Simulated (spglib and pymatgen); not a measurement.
Dy3CuSiSe7: a form to analyse

Consider the following.

```yaml
crystal:
  lattice:
    - [10.34267, 0.00000, 0.00000]
    - [-5.17134, 8.95701, 0.00000]
    - [0.00000, 0.00000, 6.01709]
  atoms:
    - { symbol: Dy, position: [0.22381, 0.86821, 0.74039] }
    - { symbol: Dy, position: [0.35560, 0.22381, 0.24039] }
    - { symbol: Dy, position: [0.13179, 0.35560, 0.74039] }
    - { symbol: Dy, position: [0.77619, 0.13179, 0.24039] }
    - { symbol: Dy, position: [0.64440, 0.77619, 0.74039] }
    - { symbol: Dy, position: [0.86821, 0.64440, 0.24039] }
    - { symbol: Si, position: [0.66667, 0.33333, 0.82911] }
    - { symbol: Si, position: [0.33333, 0.66667, 0.32911] }
    - { symbol: Cu, position: [0.00000, 0.00000, 0.18962] }
    - { symbol: Cu, position: [0.00000, 0.00000, 0.68962] }
    - { symbol: Se, position: [0.33333, 0.66667, 0.95128] }
    - { symbol: Se, position: [0.66667, 0.33333, 0.45128] }
    - { symbol: Se, position: [0.42044, 0.52087, 0.48463] }
    - { symbol: Se, position: [0.89957, 0.42044, 0.98463] }
    - { symbol: Se, position: [0.47913, 0.89957, 0.48463] }
    - { symbol: Se, position: [0.57956, 0.47913, 0.98463] }
    - { symbol: Se, position: [0.10043, 0.57956, 0.48463] }
    - { symbol: Se, position: [0.52087, 0.10043, 0.98463] }
    - { symbol: Se, position: [0.73846, 0.83713, 0.21073] }
    - { symbol: Se, position: [0.90133, 0.73846, 0.71073] }
    - { symbol: Se, position: [0.16287, 0.90133, 0.21073] }
    - { symbol: Se, position: [0.26154, 0.16287, 0.71073] }
    - { symbol: Se, position: [0.09867, 0.26154, 0.21073] }
    - { symbol: Se, position: [0.83713, 0.09867, 0.71073] }
```

Q: Determine the space group and list the independent atoms.

A: Hexagonal, point group 6, Pearson symbol hP24; the primitive cell holds 24 atoms. Sites, in one of the equivalent choices of origin:

Space group P6₃ (No. 173); a = 10.343 Å, b = 10.343 Å, c = 6.017 Å, α = 90.00°, β = 90.00°, γ = 120.00°

```json
[
 {"atom": "Dy", "site": "6c", "symmetry": "1", "x": "0.3556", "y": "0.2238", "z": "0.2404"},
 {"atom": "Si", "site": "2b", "symmetry": "3..", "x": "0.3333", "y": "0.6667", "z": "0.3291"},
 {"atom": "Cu", "site": "2a", "symmetry": "3..", "x": "0.0000", "y": "0.0000", "z": "0.1896"},
 {"atom": "Se", "site": "2b", "symmetry": "3..", "x": "0.6667", "y": "0.3333", "z": "0.4513"},
 {"atom": "Se", "site": "6c", "symmetry": "1", "x": "0.1004", "y": "0.5796", "z": "0.4846"},
 {"atom": "Se", "site": "6c", "symmetry": "1", "x": "0.0987", "y": "0.2615", "z": "0.2107"}
]
```

Structure: Materials Project mp-569557, relaxed with DFT. By spglib and pymatgen, symprec 0.01 Å.
